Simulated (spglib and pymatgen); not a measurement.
**Ba2CaMgAl2F14 in C2/c**

```cif
data_Al8Ba8Ca4F56Mg4
_chemical_formula_sum 'Ba8 Ca4 Mg4 Al8 F56'
_space_group_name_H-M_alt 'C2/c'
_space_group_IT_number 15
_space_group_name_Hall '-C 2yc'
_cell_length_a 13.79812
_cell_length_b 5.28405
_cell_length_c 14.81682
_cell_angle_alpha 90.000
_cell_angle_beta 91.927
_cell_angle_gamma 90.000
loop_
_atom_site_label
_atom_site_type_symbol
_atom_site_symmetry_multiplicity
_atom_site_Wyckoff_symbol
_atom_site_fract_x
_atom_site_fract_y
_atom_site_fract_z
_atom_site_occupancy
Ba1 Ba 8 f 0.19130 0.04050 0.11800 1
Ca1 Ca 4 e 0.00000 0.56060 0.25000 1
Mg1 Mg 4 b 0.00000 0.50000 0.00000 1
Al1 Al 8 f 0.11610 0.00520 0.37830 1
F1 F 8 f 0.24010 0.04290 0.42110 1
F2 F 8 f 0.07850 0.18830 0.47570 1
F3 F 8 f 0.38710 0.21300 0.05050 1
F4 F 8 f 0.00650 0.06270 0.65880 1
F5 F 8 f 0.34050 0.30170 0.21500 1
F6 F 8 f 0.12630 0.27970 0.30550 1
F7 F 8 f 0.06560 0.44660 0.11930 1
```

**Question.** Decompose the zone-centre vibrations into irreducible representations and say which are IR or Raman active.

**Answer.** Point group 2/m, 40 atoms in the primitive cell, 120 modes. Γ = 28Ag + 29Bg + 31Au + 32Bu. Acoustic: Au + 2Bu. IR active: 30Au + 30Bu. Raman active: 28Ag + 29Bg. Silent: none. (Labels as in phonopy's character tables, standard setting.)

**Question.** Can this crystal be polar, piezoelectric or chiral, and how many independent tensor components has it?

**Answer.** 
| Property | Value |
|---|---|
| Point group | 2/m |
| Centre of inversion | yes |
| Chiral (Sohncke) group | no |
| Spontaneous polarisation | forbidden |
| Dielectric tensor | 4 independent; non-zero ε11, ε22, ε33, ε13 |
| Piezoelectric tensor | all zero |
| Elastic tensor | 13 independent; non-zero C11, C12, C13, C15, C22, C23, C25, C33, C35, C44, C46, C55, C66 |

(Cartesian frame: b along y, a along x; Voigt indices.)

The structure is the DFT-relaxed one (GGA, GGA+U or r2SCAN) of Materials Project entry mp-540862. (spglib and pymatgen; tolerance 0.01 Å.)
